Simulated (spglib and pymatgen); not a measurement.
## K3Ca(PO4)2 in C2/m

Space group C2/m (No. 12); a = 10.107 Å, b = 5.765 Å, c = 7.540 Å, α = γ = 90.00°, β = 93.75°

```json
[
 {"atom": "K", "site": "2a", "symmetry": "2/m", "x": "0.0000", "y": "0.0000", "z": "0.0000"},
 {"atom": "K", "site": "4i", "symmetry": "m", "x": "0.3321", "y": "0.0000", "z": "0.2998"},
 {"atom": "Ca", "site": "2c", "symmetry": "2/m", "x": "0.5000", "y": "0.5000", "z": "0.5000"},
 {"atom": "P", "site": "4i", "symmetry": "m", "x": "0.1585", "y": "0.5000", "z": "0.2499"},
 {"atom": "O", "site": "4i", "symmetry": "m", "x": "0.1381", "y": "0.5000", "z": "0.0435"},
 {"atom": "O", "site": "4i", "symmetry": "m", "x": "0.1887", "y": "0.0000", "z": "0.7051"},
 {"atom": "O", "site": "8j", "symmetry": "1", "x": "0.0958", "y": "0.2797", "z": "0.3277"}
]
```

Task: How many optical modes are there at Γ, of which symmetry, and which show in IR and Raman spectra?

Result: Point group 2/m, 14 atoms in the primitive cell, 42 modes. Γ = 11Ag + 7Bg + 9Au + 15Bu. Acoustic: Au + 2Bu. IR active: 8Au + 13Bu. Raman active: 11Ag + 7Bg. Silent: none. (Labels as in phonopy's character tables, standard setting.)

Structure: Materials Project mp-1104232, relaxed with DFT. By spglib and pymatgen, symprec 0.01 Å.
